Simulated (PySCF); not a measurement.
A structure optimised at PBE-D3(BJ)/def2-TZVPD, used in a PySCF frequency run:

```
Al
H 1 1.6150
H 1 1.6150 2 117.99
```
Charge 0, spin multiplicity 2.

Task: Write its SMILES, formula and point group.

Result: [AlH2], AlH2, C2v

Task: What are its rotational constants (standard atomic weights)?

Result: 389.26, 130.82, 97.915 GHz
